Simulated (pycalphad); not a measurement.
# Effect of Y content in Cu-Y

CALPHAD calculation (pycalphad, COST 507 light-alloy database (1999)), 1 atm. The database dates from 1999; later assessments differ in places, in temperatures and in the compounds included. Amounts are mole fractions of atoms. Diffusion is slow at the low end, where real alloys seldom reach equilibrium.

| alloy | liquidus (K) | first solid | solidus (K) | phases at 575 K |
|---|---|---|---|---|
| Cu-8.4Y (at.%) | 1184 | fcc | 1153 | CU6Y 0.59, fcc 0.41 |
| Cu-12.6Y (at.%) | 1180 | CU6Y | 1153 | CU6Y 0.88, fcc 0.12 |
| Cu-16.8Y (at.%) | 1231 | CU4Y | 1184 | CU6Y 0.70, CU4Y 0.30 |
| Cu-25.2Y (at.%) | … | CU4Y | … | … |
| Cu-33.6Y (at.%) | 1170 | CU2Y_H | 1113 | CU2Y_R 0.98, CUY 0.02 |
| Cu-67.2Y (at.%) | 1209 | hcp | 1070 | CUY 0.66, hcp 0.34 |

Task: What belongs in the gaps?

Result: 
- Cu-25.2Y (at.%), liquidus (K): 1211
- Cu-25.2Y (at.%), solidus (K): 1149
- Cu-25.2Y (at.%), phases at 575 K: CU7Y2 0.73, CU2Y_R 0.27

Database names, with the compositions (at.%) that they take in these runs: CU6Y: Cu 84-87 Y 13-16; CU4Y: Cu 80 Y 20; CU7Y2: Cu 78 Y 22; CU2Y_R: Cu 67 Y 33; CUY: Cu 50 Y 50.
